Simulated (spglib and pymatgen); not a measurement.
# SrCa(CuO₂)₂ structure problem

The cell below is in an arbitrary setting: basis, origin, orientation and order of atoms are not standard.

```yaml
crystal:
  lattice:
    - [0.00000, -3.51044, 0.00000]
    - [3.93963, 1.75522, 8.04312]
    - [3.93963, 0.00000, 16.08624]
  atoms:
    - { symbol: Ca, position: [0.38333, 0.26903, 0.74716] }
    - { symbol: Cu, position: [0.27753, 0.05743, 0.45876] }
    - { symbol: Cu, position: [0.65263, 0.80763, 0.20856] }
    - { symbol: O, position: [0.39413, 0.29063, 0.22556] }
    - { symbol: O, position: [0.15963, 0.82163, 0.69456] }
    - { symbol: O, position: [0.77393, 0.05023, 0.96596] }
    - { symbol: O, position: [0.53103, 0.56443, 0.45176] }
    - { symbol: Sr, position: [0.54483, 0.59203, 0.92416] }
```

Task: Find the space group, the conventional cell and the occupied Wyckoff positions.

Result: Orthorhombic, point group mm2, Pearson symbol oS16; the primitive cell holds 8 atoms. Sites, in one of the equivalent choices of origin:

Space group Amm2 (No. 38); a = 3.940 Å, b = 3.510 Å, c = 16.086 Å, α = β = γ = 90.00°

```json
[
 {"atom": "Sr", "site": "2b", "symmetry": "mm2", "x": "0.5000", "y": "0.5000", "z": "0.8302"},
 {"atom": "Ca", "site": "2a", "symmetry": "mm2", "x": "0.0000", "y": "0.0000", "z": "0.6687"},
 {"atom": "Cu", "site": "2b", "symmetry": "mm2", "x": "0.5000", "y": "0.5000", "z": "0.5629"},
 {"atom": "Cu", "site": "2a", "symmetry": "mm2", "x": "0.0000", "y": "0.0000", "z": "0.9380"},
 {"atom": "O", "site": "2b", "symmetry": "mm2", "x": "0.5000", "y": "0.5000", "z": "0.4450"},
 {"atom": "O", "site": "2a", "symmetry": "mm2", "x": "0.0000", "y": "0.0000", "z": "0.0593"},
 {"atom": "O", "site": "2b", "symmetry": "mm2", "x": "0.5000", "y": "0.5000", "z": "0.6795"},
 {"atom": "O", "site": "2a", "symmetry": "mm2", "x": "0.0000", "y": "0.0000", "z": "0.8164"}
]
```

Coordinates from mp-1218417 of the Materials Project (computed, not measured). Analysis: spglib and pymatgen, 0.01 Å.
